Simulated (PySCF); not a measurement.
Gas-phase reaction: 2 InCl + CCl4 → 2 InCl3 + C

Method: PySCF energies (xtb for GFN2) plus ideal-gas RRHO corrections (1 bar). † marks an energy on the PBE0/def2-TZVP geometry and frequencies; other levels use their own. Open shells (unrestricted): C (multiplicity 3); the rest are closed-shell singlets. GFN2 has no spin-polarisation term. Spin-orbit splitting is ignored; it lowers the true energy and changes the entropy of C. In: scalar-relativistic def2 core potential, no spin-orbit coupling.

PBE0/def2-QZVP† gives ΔH°(298 K) = 246 kJ.

What do LDA/def2-TZVP†, M06-2X/def2-TZVP†, GFN2-xTB give?

LDA/def2-TZVP†: 399 kJ; M06-2X/def2-TZVP†: 189 kJ; GFN2-xTB: 578 kJ. For scale, ΔH°(298 K) is 246 kJ at this level, 215 kJ at ωB97M-V/def2-TZVP†, and runs from -65 to 578 kJ over the 18 levels computed.
